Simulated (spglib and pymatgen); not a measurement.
Space group Cmcm (No. 63); a = 6.9402 Å, b = 11.3202 Å, c = 8.6705 Å, α = 90.00°, β = 90.00°, γ = 90.00°

```csv
atom,site,symmetry,x,y,z
Rb,4b,2/m..,0.0000,0.5000,0.0000
Zr,4c,m2m,0.0000,0.1932,0.2500
Cd,4c,m2m,0.0000,0.1914,0.7500
F,8f,m..,0.0000,0.2036,0.0139
F,8g,..m,0.2947,0.1421,0.2500
F,8g,..m,0.1770,0.3483,0.2500
F,4c,m2m,0.0000,0.0105,0.2500
```

Task: With the formal charges Rb +1, Zr +4, Cd +2, F -1, give the electrostatic site potentials and the Ewald energy per formula unit.

Result: Ewald energy -138.01 eV per RbZrCdF7 (-13316 kJ/mol). Potentials: Rb (4b) -9.94 V, Zr (4c) -35.45 V, Cd (4c) -20.06 V, F (8f) 12.99 V, F (8g at 0.295, 0.142, 0.250) 11.60 V, F (8g at 0.177, 0.348, 0.250) 11.65 V, F (4c) 11.70 V (zero of potential: the cell average). This is the point-charge term alone, without repulsion, polarisation or covalency.

Coordinates from mp-558514 of the Materials Project (computed, not measured). (spglib and pymatgen; tolerance 0.01 Å.)
